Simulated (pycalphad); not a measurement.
Computed with pycalphad from the COST 507 light-alloy database (1999), at 1 atm. The data set is of 1999 and partly superseded. Phase fractions are per mole of atoms.

Alloy Ti-12.31Mn (at.%). At 1750 K the liquid holds 14.6 and the bcc solid 7.08 at.% Mn; the final invariant liquid holds 38 at.%.

Use the Scheil equation x_L = x₀ f_L^(k−1) with a constant partition coefficient to estimate the liquid left at the invariant point, and compare with a stepwise Scheil-Gulliver run on the full database.

k = 0.48, so f_L = (38/12.31)^(1/(k − 1)) ≈ 0.11. The stepwise run (steps of 4 K), in which k changes along the path, leaves 0.062 at 1456 K.
